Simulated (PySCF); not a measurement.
Gas-phase reaction: 2 HSiNH2 + 2 SiH2F = 2 NH3 + F2 + 4 SiH

Computed with PySCF and rigid-rotor harmonic-oscillator thermochemistry at 1 bar. † marks an energy on the PBE0/def2-TZVP geometry and frequencies; other levels use their own. 6-31G* has spherical d functions here. Open shells (unrestricted): SiH2F (multiplicity 2), SiH (multiplicity 2, electronic degeneracy 4); the rest are closed-shell singlets. Spin-orbit splitting is ignored; it lowers the true energy and changes the entropy of SiH. B3LYP is the form with VWN-RPA correlation. HSiNH2, SiH2F: computed as isolated molecules; such fragments, hydroxides, amides, oligomers or adducts are transient or little studied in the gas. The harmonic model lacks anharmonicity and excited electronic states, which grow with temperature; levels with a mode under 35 cm⁻¹ are left out. Internal rotation in HSiNH2 is treated as a harmonic vibration of one conformer, which makes the entropy rough.

ΔH° and ΔS° at 298 K: B3LYP/6-31G* 1456 kJ, 390 J/K; B3LYP/def2-TZVP† 1503 kJ, 390 J/K; BLYP/def2-TZVP† 1460 kJ, 390 J/K.

**Question.** With the heat capacities included, give log10 K (1 bar) at 800, 1200, 1400, 1600, 2500 K from B3LYP/6-31G*, B3LYP/def2-TZVP†, BLYP/def2-TZVP†.

**Answer.** 
| T (K) | B3LYP/6-31G* | B3LYP/def2-TZVP† | BLYP/def2-TZVP† |
|---|---|---|---|
| 800 | -74.5 | -77.7 | -74.8 |
| 1200 | -43.0 | -45.1 | -43.2 |
| 1400 | -34.1 | -35.9 | -34.2 |
| 1600 | -27.4 | -29.0 | -27.5 |
| 2500 | -10.7 | -11.8 | -10.8 |
